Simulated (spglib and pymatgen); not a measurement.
```
CeScS3
1.0
    7.18961     0.00000     0.00000
    0.00000     9.59405     0.00000
    0.00000     0.00000     6.52667
Ce Sc S
4 4 12
Direct
  0.90287   0.75000   0.96542
  0.09713   0.25000   0.03458
  0.59713   0.25000   0.46542
  0.40287   0.75000   0.53458
  0.00000   0.50000   0.50000
  0.50000   0.50000   0.00000
  0.50000   0.00000   0.00000
  0.00000   0.00000   0.50000
  0.18775   0.56068   0.82134
  0.81225   0.43932   0.17866
  0.31225   0.43932   0.32134
  0.68775   0.56068   0.67866
  0.68775   0.93932   0.67866
  0.31225   0.06068   0.32134
  0.81225   0.06068   0.17866
  0.18775   0.93932   0.82134
  0.96368   0.25000   0.62495
  0.03632   0.75000   0.37505
  0.53632   0.75000   0.12495
  0.46368   0.25000   0.87505
```

**Question.** Give the reciprocal lattice vectors (with 2π) and the volume of the Brillouin zone.

**Answer.** rows in 1/Å:
```
0.8739  0.0000  0.0000
0.0000  0.6549  0.0000
0.0000  0.0000  0.9627
```

Zone volume 0.5510 Å⁻³.

**Question.** How many irreducible k-points remain of a Γ-centred 3×3×4 mesh, with time reversal?

**Answer.** 12 of 36.

Coordinates from mp-20953 of the Materials Project (computed, not measured). Worked out with spglib and pymatgen to 0.01 Å.
